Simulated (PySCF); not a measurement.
Gas-phase reaction: GeCl4 + H2 + GeCl2 ⇌ 2 GeHCl3

Method: PySCF energies plus ideal-gas RRHO corrections (1 bar). † marks an energy on the PBE0/def2-TZVP geometry and frequencies; other levels use their own. 6-31G* has spherical d functions here. All species are closed-shell singlets. B3LYP is the form with VWN-RPA correlation. Ge: all electrons, no relativistic terms. The harmonic model lacks anharmonicity and excited electronic states, which grow with temperature; levels with a mode under 35 cm⁻¹ are left out.

ΔH° and ΔS° at 298 K: B3LYP/def2-TZVP† -36 kJ, -116 J/K; BLYP/def2-TZVP† -11 kJ, -116 J/K; HF/6-31G* -82 kJ, -116 J/K; PBE/def2-TZVP† -41 kJ, -116 J/K.

Task: With the heat capacities included, give log10 K (1 bar) at 600, 1000, 1800, 2000, 2500 K from B3LYP/def2-TZVP†, BLYP/def2-TZVP†, HF/6-31G*, PBE/def2-TZVP†.

Result: 
```csv
T (K),B3LYP/def2-TZVP†,BLYP/def2-TZVP†,HF/6-31G*,PBE/def2-TZVP†
600,-3.0,-5.2,1.0,-2.6
1000,-4.3,-5.7,-2.0,-4.1
1800,-5.1,-5.8,-3.9,-5.0
2000,-5.2,-5.8,-4.1,-5.1
2500,-5.3,-5.8,-4.4,-5.2
```
